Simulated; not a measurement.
## SiC (zinc blende, 3C), cut as sphere centred on an atom, 87 atoms under the ending, 1.20 nm across

Cell contents Si43C44H76 (163 atoms). Periodic boundary conditions, with empty space along the open directions.

Computed with PBE (plane waves to 420 eV, PAW).

k-points: zone centre alone; occupations: Fermi-Dirac, 0.020 eV; spin polarisation not allowed. Spin-orbit coupling is left out.

 The relaxation kept the symmetry of its start, so a lower minimum of less symmetry isn't excluded.

The electronic character comes out as not metallic, the Kohn-Sham HOMO-LUMO gap is 3.56 eV and the depth of the highest filled level under the vacuum level comes out as 5.77 eV. The depth of the lowest empty level under the vacuum level is 2.21 eV and the weight of the highest filled level on the outer atoms and the ending is 0.49. The weight of the lowest empty level on the outer atoms and the ending is 0.46 and the excess energy per atom over the reference cells C2 and CSi and H2 (static energies, no zero-point motion, carbon counted as diamond, the carbon-rich limit) is -0.028 eV/atom. The change of bonding against the cut is none and the number of neighbours within 2.264 Å (ending not counted) is 2 for 24 atoms, 3 for 28 atoms, 4 for 35 atoms. The mean C-Si distance (least to greatest) is 1.895 Å (1.881 to 1.911). The cost of relaxation and final run comes out as roughly 0.2 core-hours.
